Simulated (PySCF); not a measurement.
Gas-phase reaction: 3 InCH3 + 5 CH4 ⇌ 3 InH3 + 2 C4H10 (isobutane)

Energies from PySCF, thermal terms from the rigid-rotor harmonic-oscillator model, ideal gas at 1 bar. † marks an energy on the PBE0/def2-TZVP geometry and frequencies; other levels use their own. MP2 and CCSD(T) freeze the core. All species are closed-shell singlets. In: scalar-relativistic def2 core potential, no spin-orbit coupling. InCH3, InH3: computed as isolated molecules; such fragments, hydroxides, amides, oligomers or adducts are transient or little studied in the gas. MP2 isn't extrapolated to the basis-set limit; its ΔH°(298 K) is 149.6 kJ in def2-SVP and 248.2 kJ in def2-TZVPP. CCSD(T) isn't extrapolated to the basis-set limit. The harmonic model lacks anharmonicity and excited electronic states, which grow with temperature; levels with a mode under 35 cm⁻¹ are left out. Internal rotation in C4H10 (isobutane) is treated as a harmonic vibration of one conformer, which makes the entropy rough.

ΔH° and ΔS° at 298 K: CCSD(T)/def2-SVP† 172 kJ, -436 J/K; M06-2X/def2-TZVP† 243 kJ, -436 J/K; MP2/def2-TZVPP† 248 kJ, -436 J/K; PBE/def2-SVP 204 kJ, -439 J/K.

### Question
With the heat capacities included, give log10 K (1 bar) at 800, 1000, 1400, 1800, 2000 K from CCSD(T)/def2-SVP†, M06-2X/def2-TZVP†, MP2/def2-TZVPP†, PBE/def2-SVP.

### Answer
```tsv
T (K)	CCSD(T)/def2-SVP†	M06-2X/def2-TZVP†	MP2/def2-TZVPP†	PBE/def2-SVP
800	-33.6	-38.2	-38.5	-35.7
1000	-31.0	-34.7	-34.9	-32.7
1400	-27.7	-30.3	-30.5	-28.9
1800	-25.6	-27.7	-27.8	-26.6
2000	-24.8	-26.7	-26.8	-25.7
```
